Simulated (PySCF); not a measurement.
disilene (H4Si2), SMILES [SiH2]=[SiH2]. Atoms are numbered in the order given.

```xyz
6

Si    -1.0774    -0.0670     0.0000
Si     1.0774     0.0670     0.0000
H     -1.8219     0.2774     1.2299
H     -1.8219     0.2774    -1.2299
H      1.8219    -0.2774    -1.2299
H      1.8219    -0.2774     1.2299
```

Geometry: B3LYP-D3(BJ)/def2-TZVP.

These are SMD-ωB97X/def2-SVP (PySCF) values and carry that method's errors.

Solvation free energies are E(SMD) − E(gas) at the gas-phase geometry, for 1 M in both phases. In vacuum the dipole moment is 0.00 D.

Q: Estimate the solvation free energies in water, N,N-dimethylformamide, ethylethanoate. (An estimate is asked for; the answer gives what the named calculation found.)

A: 
```csv
solvent,ΔG(solv) (kcal/mol),its non-electrostatic (CDS) part,dipole (D)
water,1.4,2.1,0.00
"N,N-dimethylformamide",-0.6,0.1,0.00
ethylethanoate,-1.1,-0.5,0.00
```
